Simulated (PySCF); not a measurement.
Gas-phase reaction: 4 SnH3Cl → 3 SnH4 + SnCl4

Computed with PySCF and rigid-rotor harmonic-oscillator thermochemistry at 1 bar. † marks an energy on the PBE0/def2-TZVP geometry and frequencies. MP2 and CCSD(T) freeze the core. All species are closed-shell singlets. B3LYP is the form with VWN-RPA correlation. Sn: scalar-relativistic def2 core potential, no spin-orbit coupling. SnH3Cl: computed as isolated molecules; such fragments, hydroxides, amides, oligomers or adducts are transient or little studied in the gas. MP2 isn't extrapolated to the basis-set limit. CCSD(T) isn't extrapolated to the basis-set limit.

B3LYP/def2-TZVP† gives ΔH°(298 K) = 25 kJ.

What do MP2/def2-SVP†, CCSD(T)/def2-TZVPP†, M06-2X/def2-TZVP† give?

MP2/def2-SVP†: 1 kJ; CCSD(T)/def2-TZVPP†: 12 kJ; M06-2X/def2-TZVP†: 33 kJ. For scale, ΔH°(298 K) is 25 kJ at this level, 17 kJ at ωB97M-V/def2-TZVP†, and runs from -9 to 40 kJ over the 18 levels computed.
